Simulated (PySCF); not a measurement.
Gas-phase reaction: TaOF3 + 2 HF ⇌ TaF5 + H2O

Energies from PySCF, thermal terms from the rigid-rotor harmonic-oscillator model, ideal gas at 1 bar. † marks an energy on the PBE0/def2-TZVP geometry and frequencies. All species are closed-shell singlets. B3LYP is the form with VWN-RPA correlation. Ta: scalar-relativistic def2 core potential, no spin-orbit coupling. TaOF3: computed as isolated molecules; such fragments, hydroxides, amides, oligomers or adducts are transient or little studied in the gas.

B3LYP/def2-TZVP† gives ΔH°(298 K) = -167 kJ.

Problem. What do PBE0/def2-QZVP†, ωB97X-V/def2-TZVP†, ωB97M-V/def2-TZVP† give?

Solution. PBE0/def2-QZVP†: -169 kJ; ωB97X-V/def2-TZVP†: -183 kJ; ωB97M-V/def2-TZVP†: -180 kJ. For scale, ΔH°(298 K) is -167 kJ at this level, -180 kJ at ωB97M-V/def2-TZVP†, and runs from -474 to -128 kJ over the 18 levels computed.
